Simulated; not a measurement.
This concerns the energy of one form of EuTiO3 over another. The value is E(A) − E(B), in meV per atom.

A: EuTiO3 (I4/mcm), 10 atoms in the cell; this is a cell whose start was taken from, or built on, an entry of a structure database, and that this text hasn't matched to a measured one; metallic (partly filled levels) with PBE; spin state with PBE: parallel moments, net moment 13.7 μB a cell, k-point mesh 8×8×8 on the run's own vectors.
```yaml
crystal:
  lattice:
    - [5.50656, 0.00000, 0.00000]
    - [0.00000, 5.50656, 0.00000]
    - [-2.75328, -2.75328, 3.96218]
  atoms:
    - { symbol: Eu, position: [0.75000, 0.25000, 0.50000] }
    - { symbol: Eu, position: [0.25000, 0.75000, 0.50000] }
    - { symbol: Ti, position: [0.00000, 0.00000, 0.00000] }
    - { symbol: Ti, position: [0.50000, 0.50000, 0.00000] }
    - { symbol: O, position: [0.75000, 0.75000, 0.50000] }
    - { symbol: O, position: [0.25000, 0.25000, 0.50000] }
    - { symbol: O, position: [0.79657, 0.70343, 0.00000] }
    - { symbol: O, position: [0.20343, 0.29657, 0.00000] }
    - { symbol: O, position: [0.29657, 0.79657, 0.00000] }
    - { symbol: O, position: [0.70343, 0.20343, 0.00000] }
```

B: EuTiO3 (cubic perovskite, Pm-3m), 5 atoms in the cell; metallic (partly filled levels) with PBE; spin state with PBE: net moment 6.9 μB a cell, k-point mesh 10×10×10 on the run's own vectors.
```yaml
crystal:
  lattice:
    - [3.92628, 0.00000, 0.00000]
    - [0.00000, 3.92628, 0.00000]
    - [0.00000, 0.00000, 3.92628]
  atoms:
    - { symbol: Eu, position: [0.00000, 0.00000, 0.00000] }
    - { symbol: Ti, position: [0.50000, 0.50000, 0.50000] }
    - { symbol: O, position: [0.50000, 0.50000, 0.00000] }
    - { symbol: O, position: [0.00000, 0.50000, 0.50000] }
    - { symbol: O, position: [0.50000, 0.00000, 0.50000] }
```

Computed with an electronic-structure code (plane waves, PAW), the program's default PAW set, cutoff 500 eV. The structures are at rest with PBE; other levels are single points on them. Neutral cells; Fermi-Dirac smearing of at most 0.05 eV in the solids, energies taken to zero width. The lattices are those relaxed with PBE, so at other levels the solids can be strained. A dispersion term (D3(BJ), or D4 for r2SCAN) was computed beside these levels and is taken off wherever the name lacks it. The PAW files were made for PBE and serve at the other functionals too. Space groups of crystals are read within 0.01 Å. Static lattices, no vibrational contributions. No structure search was made; lower ones may exist. Spin-orbit coupling is left out. Runs with 4f elements can settle in higher electronic states, so these values are less sure. No search over spin orders was made beyond those shown. Where moments are parallel, another order may lie lower.

Question: Give the value at the level r2SCAN.

Answer: -13 meV/atom for A less B, so EuTiO3 (I4/mcm) (A) lies lower.

The program is a quantum-chemistry and plane-wave code.
